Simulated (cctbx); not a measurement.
## Accept or mend?

Cell a = 7.1420 Å, b = 7.1420 Å, c = 8.9030 Å, α = 90.00°, β = 90.00°, γ = 120.00°; space group R3m (no. 160).

Simulated single-crystal data (cctbx): synchrotron X-rays, λ = 0.4959 Å, to d = 0.8 Å, 50 % of the full sphere, strongest reflection 70000 counts, noise from counting, a 1.5 % proportional error and a noise floor of 8 counts (s.d.); no absorption.

An anisotropic refinement with weights 1/σ² prints:

```text
Rint 0.013, 207 unique reflections to 0.80 A
cycle     R1     wR2    GooF  max shift (A)
   1  0.2362  0.5320  38.579   0.01263
   3  0.0552  0.1484  10.763   0.00001
final R1 0.0552 wR2 0.1484 GooF 10.763  parameters 12  data/parameter 17.2
atom        x        y        z      Ueq    occ   su(xyz)  su(Uiso or U11)
Ge1    0.33333  0.66667  0.18031   0.0036  1.000  0.00044  0.0009
Na1    0.63693  0.81847  0.31469  -0.0208  1.000  0.00059  0.0019  NPD
Cl1    0.33333  0.66667  0.66457   0.0382  1.000  0.00172  0.0031
difference map: max 2.59 min -2.20 rms 0.46
Q1    0.0139  0.5070  0.9871    9    2.65  0.27 A from Na1
Q2    0.0000  0.0000  0.5090    3    1.91  0.04 A from Ge1
Q3    0.0702  0.5351  0.5198    9    0.52  2.08 A from Cl1
Q4    0.0278  0.2500  0.8667   18    0.26  2.06 A from Cl1
Q5    0.0372  0.5186  0.5887    9    0.25  1.95 A from Cl1
Q6    0.0465  0.2486  0.5694   18    0.22  1.41 A from Na1
```

Q: Accept it or mend it, and why?

Mend it. The fault: elements exchanged: Cl1 is Na and Na1 is Cl. Against the right model at the same level, R1 goes from 0.0053 to 0.0552 and GooF from 0.91 to 10.76, U of Na1 shrinks from 0.0067 to -0.0208 Å², U of Cl1 swells from 0.0061 to 0.0382 Å², the top difference peak, 2.6 e/Å³, lies on Na1, a hole of -2.2 e/Å³ opens and Na1 goes non-positive-definite. Cl1 has 6 electrons too many and its U swells to shed them, as expected; Na1 has 6 electrons too few and its U shrinks to make up, as expected.

The compound is NaGeCl3. The right model at the same level gives:

```text
Rint 0.013, 207 unique reflections to 0.80 A
cycle     R1     wR2    GooF  max shift (A)
   1  0.0054  0.0128   0.932   0.00117
   2  0.0053  0.0125   0.909   0.00000
final R1 0.0053 wR2 0.0125 GooF 0.909  parameters 12  data/parameter 17.2
atom        x        y        z      Ueq    occ   su(xyz)  su(Uiso or U11)
Ge1    0.33333  0.66667  0.17990   0.0040  1.000  0.00002  0.0001
Cl1    0.63729  0.81864  0.31476   0.0067  1.000  0.00005  0.0002
Na1    0.33333  0.66667  0.66591   0.0061  1.000  0.00016  0.0002
Flack x: -0.015(9)
Hooft y: -0.003(13)  Bijvoet pairs: 96
difference map: max 0.09 min -0.10 rms 0.03
Q1    0.1831  0.0915  0.6697    9    0.10  0.77 A from Cl1
Q2    0.1746  0.0873  0.1519    9    0.09  1.74 A from Na1
Q3    0.2022  0.4044  0.2206    9    0.09  0.88 A from Cl1
Q4    0.0043  0.1340  0.5050   18    0.08  0.94 A from Ge1
Q5    0.1121  0.0561  0.8592    9    0.08  1.43 A from Na1
Q6    0.0987  0.3645  0.9658   18    0.08  1.55 A from Cl1
```

Isotropic U is held between 0.0001 and 1 Å² by the program, and listed peak heights are interpolated, so they can pass the grid's maximum.

The model was made for the exercise: a known structure type with other elements put in, its volume estimated, not relaxed; displacement parameters are assumed.

What the underlying runs cost (cctbx, NaGeCl3), all on 1 thread of Arm Neoverse V2, shared host:

| run | wall time |
| --- | --- |
| refinement | 0.42 s |
| refinement (altered settings) | 0.47 s |

[Middle refinement cycles are left out of these outputs.]

[Logs are printed without paths, hosts, clocks, repeated set-up lines and the standing remarks that a program may print on its own settings, such as how far it seeks lower states.]
